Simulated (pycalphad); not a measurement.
An equivalent pycalphad script:

```python
from pycalphad import Database, equilibrium, calculate, variables as v
import numpy as np
db = Database('COST507.tdb')
comps = ['CU', 'ZN', 'VA']
phases = ['BCC_B2', 'CUZN_GAMMA', 'FCC_A1', 'HCP_A3', 'HCP_ZN', 'LIQUID']
eq = equilibrium(db, comps, phases, {v.X('ZN'): 0.596, v.T: np.arange(1450, 349, -20), v.P: 101325, v.N: 1}, output=['HM', 'SM'])
```

Computed with pycalphad from the COST 507 light-alloy database (1999), at 1 atm. No gas phase is included, though pure Zn would boil below 1450 K. The database dates from 1999; later assessments differ in places, in temperatures and in the compounds included. Phase fractions are per mole of atoms. Kinetics are ignored, which matters at the lower temperatures.

Results at three of the temperatures:

```
T = 930.00 K, P = 101325 Pa, N = 1 mol of atoms
G = -60403 J/mol, H = 6914 J/mol, S = 72.38 J/(mol K)  (SER reference)
chemical potentials (J/mol): Cu -58270, Zn -61849
phase             fraction      x(Cu)      x(Zn)
CUZN_GAMMA          1.0000     0.4040     0.5960
```

```
T = 910.00 K, P = 101325 Pa, N = 1 mol of atoms
G = -58963 J/mol, H = 6260 J/mol, S = 71.67 J/(mol K)  (SER reference)
chemical potentials (J/mol): Cu -56880, Zn -60374
phase             fraction      x(Cu)      x(Zn)
CUZN_GAMMA          1.0000     0.4040     0.5960
```

```
T = 710.00 K, P = 101325 Pa, N = 1 mol of atoms
G = -45389 J/mol, H = -61 J/mol, S = 63.84 J/(mol K)  (SER reference)
chemical potentials (J/mol): Cu -43070, Zn -46961
phase             fraction      x(Cu)      x(Zn)
CUZN_GAMMA          1.0000     0.4040     0.5960
```

Changes of the phase set, refined by bisection:

```json
[
 {"T (K)": "1108.1", "phases above": "liquid", "phases below": "CUZN_GAMMA + liquid"},
 {"T (K)": "1106.0", "phases above": "CUZN_GAMMA + liquid", "phases below": "CUZN_GAMMA"},
 {"T (K)": "478.7", "phases above": "CUZN_GAMMA", "phases below": "ordered bcc (B2) + CUZN_GAMMA"}
]
```

Database names, with the compositions (at.%) that they take in these runs: CUZN_GAMMA: Zn 60 Cu 39. In Cu-Zn the hcp model also describes the ε phase near CuZn₄.
